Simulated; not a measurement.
System: BNH, charge 1, singlet. A triplet may lie lower; no result for it is given here. BNH+ (parent SMILES [B]=N, singlet).
B3LYP-D3(BJ)/def2-TZVP minimum from the program:
```xyz
3

B      0.0000     0.0000    -0.8158
N      0.0000     0.0000     0.3836
H      0.0000     0.0000     1.3940
```
Charge +1, spin multiplicity 1.

Total energies in cc-pVQZ, 8 correlated electrons, 2 frozen orbitals. Radicals and triplets start from unrestricted determinants; spin-orbit coupling is neglected. Correlated methods leave the cores frozen. No relativity. The restricted determinant of HBN+ (parent SMILES [B]=N, singlet) is unstable towards broken spin symmetry in at least one set run. The spin of HBN+ (parent SMILES [B]=N, singlet) was assumed, and the state is the lowest solution found for it.

| method | program | energy (Eh) | minus CCSDT(Q) (mEh) |
|---|---|---|---|
| HF | unnamed code | -79.25191 | 309.19 |
| MP2 | unnamed code | -79.54368 | 17.42 |
| CCSD | unnamed code | -79.54469 | 16.41 |
| CCSD(T) | unnamed code | -79.55980 | 1.30 |
| CCSDT(Q) | unnamed code | -79.56110 | 0.00 |

Rough core times of the program's runs on a shared machine: CCSD(T) under 20 s, CCSDT(Q) 2 min.
